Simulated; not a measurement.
**Relaxation of cell and atoms of Cs₅Nb₂S₄Cl₉ (Immm, 20 atoms in the cell) at several settings**

```
CELL_PARAMETERS angstrom
     -3.65866     5.23505     8.24614
      3.65866    -5.23505     8.24614
      3.65866     5.23505    -8.24614
ATOMIC_POSITIONS crystal
  Cs 0.44291 0.66402 0.77889
  Cs 0.55709 0.33598 0.22111
  Cs 0.88513 0.66402 0.22111
  Cs 0.11487 0.33598 0.77889
  Cs 0.50000 0.00000 0.50000
  Nb 0.08866 0.08866 0.00000
  Nb 0.91134 0.91134 0.00000
  S  0.09555 0.75607 0.85162
  S  0.90445 0.24393 0.14838
  S  0.90445 0.75607 0.66052
  S  0.09555 0.24393 0.33948
  Cl 0.20195 0.96490 0.76295
  Cl 0.79805 0.03510 0.23705
  Cl 0.20195 0.43900 0.23705
  Cl 0.79805 0.56100 0.76295
  Cl 0.62707 0.87127 0.75580
  Cl 0.37293 0.12873 0.24420
  Cl 0.11547 0.87127 0.24420
  Cl 0.88453 0.12873 0.75580
  Cl 0.50000 0.50000 0.00000
```

Base: PBEsol, default PAW files made with PBE. Its settings: kpoints.mp_grid.grid = 4 4 4; hamiltonian.xc = pbesol; hamiltonian.pseudopotentials = {kind: paw} (the program's default PAW files); scf.occupations.method = gaussian; scf.occupations.width = 0.0015 Ry. Starting volume 31.59 Å³ per atom.

Each line gives the change from the base single point and the result:

- relax: default → cell and atoms: pressure -0.01 GPa; largest force (vector length) 0.008 eV/Å; final cell a = 10.258 Å, b = 10.258 Å, c = 10.258 Å, α = 138.81°, β = 119.64°, γ = 75.70°; final volume per atom 30.14 Å³; relaxation steps 6; free energy against the base single point -6.7 meV/atom.
- hamiltonian.dispersion: default → d3bj; relax: default → cell and atoms [DFT, PBEsol-D3BJ, plane waves, default PAW files made with PBE]: pressure -0.03 GPa; largest force (vector length) 0.009 eV/Å; final cell a = b = c = 10.051 Å, α = 139.42°, β = 119.69°, γ = 75.24°; final volume per atom 28.02 Å³; relaxation steps 6.

The starting cell comes from a database of computed structures (which also holds hypothetical and non-ambient phases and stackings), without a prior relaxation at this level. The program's pressure includes its estimate of the finite-basis (Pulay) stress.

Keys are those of the program.
